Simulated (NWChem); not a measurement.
|  | SMILES | formula | geometry optimised at |
|---|---|---|---|
| A | O=CCO[SiH3] | C2H6O2Si | PBE0/def2-SVP |
| B | FB[AsH2] | BAsH3F | PBE0/def2-SVP |
| C | [OH][Ti]([OH])([OH])[Cl] | TiH3O3Cl | PBE0/def2-SVP |
| D | [Al]([OH])([OH])[SeH] | AlH3SeO2 | PBE0/def2-SVP |

Question: Rank by dipole moment, lowest first, as NWChem gives it at B3LYP/cc-pVDZ. Flexible species stand in one conformer each, which need not be the lowest.

Answer: B (0.59 D), D (1.14 D), A (3.04 D), C (3.74 D)
